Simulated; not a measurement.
Input and output of a self-consistent single point for a (100) slab of GeO2 (cut from a parent of space group no. 136; 12 atoms in the cell) (unnamed code).

Level of theory: PBE (plane waves, PAW; the unnamed code).

```yaml
crystal:
  lattice:
    - [4.42200, 0.00000, 0.00000]
    - [0.00000, 2.87430, 0.00000]
    - [0.00000, 0.00000, 22.34881]
  atoms:
    - { symbol: Ge, position: [0.00000, 0.00000, 0.45053] }
    - { symbol: Ge, position: [0.50000, 0.50000, 0.35160] }
    - { symbol: O, position: [0.30600, 0.00000, 0.31322] }
    - { symbol: O, position: [0.19400, 0.50000, 0.41215] }
    - { symbol: O, position: [0.80600, 0.50000, 0.48892] }
    - { symbol: O, position: [0.69400, 0.00000, 0.38999] }
    - { symbol: Ge, position: [0.00000, 0.00000, 0.64840] }
    - { symbol: Ge, position: [0.50000, 0.50000, 0.54947] }
    - { symbol: O, position: [0.30600, 0.00000, 0.51108] }
    - { symbol: O, position: [0.19400, 0.50000, 0.61001] }
    - { symbol: O, position: [0.80600, 0.50000, 0.68678] }
    - { symbol: O, position: [0.69400, 0.00000, 0.58785] }
```

Reference input (self-consistent single point, DFT, PBE, plane waves, default PAW files): basis.ecutwfc = 420 eV; kpoints.mp_grid.grid = 3 6 1; hamiltonian.xc = pbe; hamiltonian.pseudopotentials = {kind: paw} (the program's default PAW files); scf.occupations.method = fermi_dirac; scf.occupations.width = 0.05 eV. This run's input differs from it in these lines:

Input for the unnamed code:
```diff
@@ -20,3 +20,3 @@
 basis:
-  ecutwfc: 420.0 eV
+  ecutwfc: 355.0 eV
 kpoints:
```

Output, abridged:

```
SCF iter   1: F=—  HF=-21715.885726 eV  |F-HF|=—  |Δ(HF+E_count)|=         —  Δρ=3.89e-3  dr2=1.51e-2  ethr=1.77e-3  ⟨swp⟩=7.5  Hψ=2105  notcnv=0  defer=19
all-band conjugate gradients solve this SCF's bands
preconditioner: auto → Resta (q_TF=auto, 2.308 Å⁻¹)
SCF iter   2: F=—  HF=-21715.886375 eV  |F-HF|=—  |Δ(HF+E_count)|=   6.49e-4  Δρ=1.85e-3  dr2=3.45e-3  ethr=1.45e-5  ⟨swp⟩=2.1  Hψ=1058  notcnv=0  defer=60
   [... lines left out ...]
SCF iter   5: F=—  HF=-21715.888564 eV  |F-HF|=—  |Δ(HF+E_count)|=   4.56e-6  Δρ=1.02e-4  dr2=1.82e-5  ethr=2.42e-7  ⟨swp⟩=2.5  Hψ=662  notcnv=0  defer=60
SCF iter   6: F=—  HF=-21715.889164 eV  |F-HF|=—  |Δ(HF+E_count)|=   6.00e-4  Δρ=3.03e-5  dr2=1.58e-6  ethr=1.75e-8  ⟨swp⟩=2.9  Hψ=895  notcnv=0  defer=60
SCF iter   7: F=—  HF=-21715.889164 eV  |F-HF|=—  |Δ(HF+E_count)|=   5.46e-7  Δρ=1.25e-5  dr2=3.26e-7  ethr=1.52e-9  ⟨swp⟩=2.2  Hψ=870  notcnv=0  defer=60
SCF iter   8: F=-21715.889165 eV  HF=-21715.889165 eV  |F-HF|=1.43e-9  |Δ(HF+E_count)|=   2.01e-7  Δρ=4.93e-6  dr2=4.74e-8  ethr=9.62e-11  ⟨swp⟩=17.5  Hψ=2753  notcnv=0
SCF 1 converged in 8 iterations: F = -21715.889165 eV  dr2 = 4.74e-8
Free energy (F): -21715.889165 eV
Internal energy: -21715.889165 eV  (E = F + TS)
E sigma→0 (E₀):  -21715.889165 eV
Fermi energy:    0.196721 eV
--- Forces (eV/Å), atoms counted from 1 ---
  atom   1  Ge     0.41291315     0.00000000    -0.02168543
  atom   2  Ge    -3.20879332     0.00000000    -0.44217746
  atom   3  O      1.70208942     0.00000000    -0.29867154
  atom   4  O     -0.03721294     0.00000000     0.21407824
  atom   5  O     -0.10671509     0.00000000    -0.03396234
  atom   6  O      1.23771137    -0.00000000    -0.17180566
  atom   7  Ge    -3.20879332     0.00000000     0.44217746
  atom   8  Ge     0.41291315     0.00000000     0.02168543
  atom   9  O     -0.10671509     0.00000000     0.03396234
   [... lines left out ...]
  atom  12  O     -0.03721294     0.00000000    -0.21407824
--- Stress (GPa, compression-positive) ---
        2.658169       0.000000      -0.000000
        0.000000      -0.835458       0.000000
       -0.000000       0.000000       3.081705
  P = ⅓ Tr σ = 1.6348 GPa (16.348 kbar)
  The stress holds the Pulay correction. Without it, at fixed plane waves, as pw.x and ABINIT print it: P = -1.3912 GPa
```

The run converged in 8 iterations. Against the reference run the free energy rises by 49.1 meV/atom, the largest force hardly changes (3.237 to 3.239 eV/Å) and the gap on the mesh goes from 1.882 to 1.870 eV.

The starting cell has typed, rounded lattice constants, without a prior relaxation at this level. The slab is cut from that crystal, and its faces are unrelaxed. Its lattice was rescaled by up to half a per cent. Spin polarisation is off, though cut faces can carry moments; a gap of a slab can lie between surface states. Forces in this geometry exceed 1 eV/Å. The cutoff lies below the one recommended for these files.
